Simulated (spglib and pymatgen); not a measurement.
## Ba(MgSn)2 structure problem

A powder of Ba(MgSn)$_{2}$ is tetragonal.

Simulated powder pattern, Mo Kα, λ = 0.71073 Å (kinematic, ideal powder, no thermal factors, no anomalous dispersion; the 18 strongest lines at most, above 1 %, up to 2θ = 45°):

| 2θ (°) | I/Imax (%) |
|---|---|
| 11.72 | 54 |
| 11.84 | 16 |
| 13.04 | 100 |
| 13.51 | 93 |
| 16.61 | 79 |
| 17.85 | 18 |
| 18.75 | 54 |
| 21.17 | 56 |
| 23.57 | 30 |
| 25.15 | 47 |
| 27.03 | 22 |
| 27.26 | 27 |
| 30.29 | 13 |
| 31.89 | 37 |
| 34.73 | 17 |
| 36.16 | 25 |
| 37.68 | 13 |
| 43.61 | 16 |

### Question
What lattice and cell parameters give these lines?

### Answer
Centring P, a = b = 4.9220 Å, c = 24.3324 Å, α = β = γ = 90.00°. Lines: 11.72° (110), 11.84° (111), 13.04° (106), 13.51° (114), 16.61° (200), 17.85° (118), 18.75° (1 0 10), 21.17° (216), 23.57° (220), 25.15° (2 1 10), 27.03° (306)+(0 0 16), 27.26° (314), 30.29° (3 0 10), 31.89° (2 0 16)+(326), 34.73° (3 2 10), 36.16° (2 2 16)+(416), 37.68° (420)+(337), 43.61° (4 0 16)+(436). The structure behind the pattern has space group P4/nmm, origin choice 1 (No. 129); the lines alone need not fix it.

Coordinates from mp-29622 of the Materials Project (computed, not measured). Worked out with spglib and pymatgen to 0.01 Å.
